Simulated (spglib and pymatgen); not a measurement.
Film: Na2MgPb, P6₃/mmc (No. 194), a = b = 5.0838 Å, c = 10.1150 Å, α = β = 90.00°, γ = 120.00°.

Substrate: TiO2, P4₂/mnm (No. 136), a = b = 4.5998 Å, c = 2.9592 Å, α = β = γ = 90.00°; face (110).

**Question.** Find a small coincidence cell for low-index faces of Na2MgPb on TiO2 (110), and its misfit.

**Answer.** This is not unique; one that fits is lattice matching after Zur and McGill, cells up to 250 Å², about 3 % in length and 1 % in angle, strain as put on the film; geometry alone, chemistry at the interface ignored.

```
film face  film meshes  substrate meshes  area (Å²)  side 1 (Å)  side 2 (Å)  angle (°)  strain 1 (%)  strain 2 (%)
---------  -----------  ----------------  ---------  ----------  ----------  ---------  ------------  ------------
(001)               10                12      231.0        8.88       26.02       90.0          +0.8          +2.4
(100)             none                 –          –           –           –          –             –             –
(110)             none                 –          –           –           –          –             –             –
(101)             none                 –          –           –           –          –             –             –
```

TiO2: Coordinates from mp-2657 of the Materials Project (computed, not measured).

Structure: Materials Project mp-1078372, relaxed with DFT. Analysis: spglib and pymatgen, 0.01 Å.
